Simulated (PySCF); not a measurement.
Gas-phase reaction: NH3 + 3 SiH2F → HSiNH2 + 3 F + 2 SiH3

Computed with PySCF and rigid-rotor harmonic-oscillator thermochemistry at 1 bar. † marks an energy on the PBE0/def2-TZVP geometry and frequencies. MP2 freezes the core. Open shells (unrestricted): SiH2F (multiplicity 2), F (multiplicity 2, electronic degeneracy 6), SiH3 (multiplicity 2); the rest are closed-shell singlets. Spin-orbit splitting is ignored; it lowers the true energy and changes the entropy of F. SiH2F, HSiNH2: computed as isolated molecules; such fragments, hydroxides, amides, oligomers or adducts are transient or little studied in the gas. MP2 isn't extrapolated to the basis-set limit; its ΔH°(298 K) is 1255.2 kJ in def2-SVP and 1387.0 kJ in def2-TZVPP. The harmonic model lacks anharmonicity and excited electronic states, which grow with temperature; levels with a mode under 35 cm⁻¹ are left out. Internal rotation in HSiNH2 is treated as a harmonic vibration of one conformer, which makes the entropy rough.

```json
[
 {"level": "HF/def2-TZVP†", "ΔE electronic, kJ": "1006", "ΔH°(298 K), kJ": "985", "ΔS°(298 K), J/K": "219", "ΔG°(1200 K), kJ": "707"},
 {"level": "M06-2X/def2-TZVP†", "ΔE electronic, kJ": "1345", "ΔH°(298 K), kJ": "1324", "ΔS°(298 K), J/K": "219", "ΔG°(1200 K), kJ": "1047"},
 {"level": "MP2/def2-TZVPP†", "ΔE electronic, kJ": "1408", "ΔH°(298 K), kJ": "1387", "ΔS°(298 K), J/K": "219", "ΔG°(1200 K), kJ": "1110"},
 {"level": "PBE/def2-TZVP†", "ΔE electronic, kJ": "1370", "ΔH°(298 K), kJ": "1349", "ΔS°(298 K), J/K": "219", "ΔG°(1200 K), kJ": "1072"},
 {"level": "ωB97X-V/def2-TZVP†", "ΔE electronic, kJ": "1330", "ΔH°(298 K), kJ": "1309", "ΔS°(298 K), J/K": "219", "ΔG°(1200 K), kJ": "1031"}
]
```
ΔH° is lowest at HF/def2-TZVP† and highest at MP2/def2-TZVPP†. No reference value is set beside these.
